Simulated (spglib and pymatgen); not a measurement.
Simulated powder pattern, Cu Kα1, λ = 1.54056 Å (kinematic, ideal powder, no thermal factors, no anomalous dispersion; the 14 strongest lines at most, above 1 %, up to 2θ = 90°):

| 2θ (°) | I/Imax (%) |
|---|---|
| 30.68 | 45 |
| 31.65 | 11 |
| 33.83 | 100 |
| 34.20 | 11 |
| 35.74 | 19 |
| 36.59 | 69 |
| 41.02 | 22 |
| 44.36 | 10 |
| 45.08 | 8.9 |
| 48.20 | 14 |
| 50.68 | 13 |
| 54.07 | 8.8 |
| 61.77 | 14 |
| 63.33 | 11 |

### Question
Which structure gives this pattern?
A) La3Pd4, R-3, hexagonal axes (No. 148), a = b = 14.0089 Å, c = 5.8089 Å, α = β = 90.00°, γ = 120.00°
B) LaPd, Cmcm (No. 63), a = 3.9859 Å, b = 11.0341 Å, c = 4.6583 Å, α = β = γ = 90.00°
C) GePd, Pnma (No. 62), a = 5.7836 Å, b = 3.5493 Å, c = 6.2961 Å, α = β = γ = 90.00°
D) LaPd5, P6/mmm (No. 191), a = b = 5.3412 Å, c = 4.4877 Å, α = β = 90.00°, γ = 120.00°

### Answer
A, La3Pd4, R-3, hexagonal axes (No. 148), a = b = 14.0089 Å, c = 5.8089 Å, α = β = 90.00°, γ = 120.00°

Other candidates: LaPd5, DFT-relaxed, Materials Project mp-30753; LaPd, DFT-relaxed, Materials Project mp-1002115; GePd, DFT-relaxed, Materials Project mp-1424.

Coordinates from mp-1104435 of the Materials Project (computed, not measured). Worked out with spglib and pymatgen to 0.01 Å.
